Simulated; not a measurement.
Convergence study of the plane-wave cutoff for ZnF₂ (Cmm2, 6 atoms in the cell)

```xyz
6
Lattice="4.6765 0.0000 0.0000 0.0000 4.6765 0.0000 0.0000 0.0000 3.1143" Properties=species:S:1:pos:R:3 pbc="T T T"
Zn     0.0000     0.0000     0.0500
Zn     2.3382     2.3382     1.5572
F      1.4170     1.4170     0.0000
F      3.7552     0.9213     1.5572
F      0.9213     3.7552     1.5572
F      3.2595     3.2595     0.0000
```

Method of the run: PBE (plane waves, PAW).

Base settings: basis.ecutwfc = 420 eV; kpoints.mp_grid.grid = 5 5 8; hamiltonian.xc = pbe; hamiltonian.pseudopotentials = {kind: paw} (the program's default PAW files); scf.occupations.method = fermi_dirac; scf.occupations.width = 0.01 eV.

The second cell is the first with its lattice scaled by 0.98.

The mesh stays at the base's, so the ladder's end is converged at best in this setting alone.

The first pressure column holds the program's estimate of the finite-basis (Pulay) stress, which hides part of the cutoff error; the other is without it.

Only quantities that move along the ladder and can be compared are tabulated.

The count of work is k-points × plane waves × bands × iterations; it is no time. 

The starting cell has typed, rounded lattice constants, without a prior relaxation at this level. Its lattice was rescaled by up to half a per cent. One atom was moved a little off its site on purpose. In the base run, with a pressure of about 9 GPa the cell is away from its equilibrium volume at this level.

```tsv
basis.ecutwfc	free energy less the last step's (meV/atom)	energy of the compressed cell less the first (meV/atom)	pressure (GPa)	pressure without the Pulay estimate (GPa)	largest difference of a force vector from the last step's (eV/Å)	count of work / last
145 eV	37967.92	3.59	-28.33	-1273.10	0.554	0.069
170 eV	20583.20	42.51	22.92	-814.29	0.920	0.083
190 eV	12207.11	124.56	35.81	-557.52	0.221	0.11
210 eV	6959.19	115.54	22.82	-368.54	0.555	0.13
230 eV	3916.40	54.82	9.92	-237.45	0.530	0.12
250 eV	2169.06	39.33	5.15	-147.13	0.239	0.16
295 eV	546.74	45.60	6.93	-41.78	0.075	0.18
335 eV	144.60	51.28	7.97	-7.73	0.034	0.19
380 eV	28.64	54.15	8.45	4.60	0.013	0.20
420 eV	6.44	54.80	8.54	7.68	0.002	0.23
460 eV	2.50	54.72	8.53	8.39	0.000	0.31
505 eV	1.85	54.69	8.52	8.48	0.000	0.36
565 eV	1.33	54.65	8.51	8.47	0.000	0.41
630 eV	0.98	54.64	8.51	8.50	0.000	0.50
735 eV	0.83	54.62	8.51	8.49	0.000	0.62
840 eV	0.40	54.60	8.50	8.47	0.000	0.76
1010 eV	0.00	54.59	8.50	8.50	0.000	1.0
```

Coarsest basis.ecutwfc that holds the pressure within 0.2 GPa of the last step, with all finer ones: 380 eV, at 0.20 of the last step's count of work; the step before is off by 0.53 GPa.

Coarsest basis.ecutwfc that holds the pressure without the Pulay estimate within 1 GPa of the last step, with all finer ones: 420 eV, at 0.23 of the last step's count of work; the step before is off by 3.9 GPa.

Coarsest basis.ecutwfc that holds the free energy within 5 meV/atom of the last step, with all finer ones: 460 eV, at 0.31 of the last step's count of work; the step before is off by 6.4 meV/atom.

The energy difference between the two cells stays within 1 meV/atom of the last step's from 380 eV on, the total only from 630 eV on: much of the error is common to both cells and cancels.

At the lowest cutoff the pressure without the Pulay estimate lies 1280 GPa under the last step's, the usual sign of Pulay stress in an incomplete plane-wave basis.

Keys are those of the program.
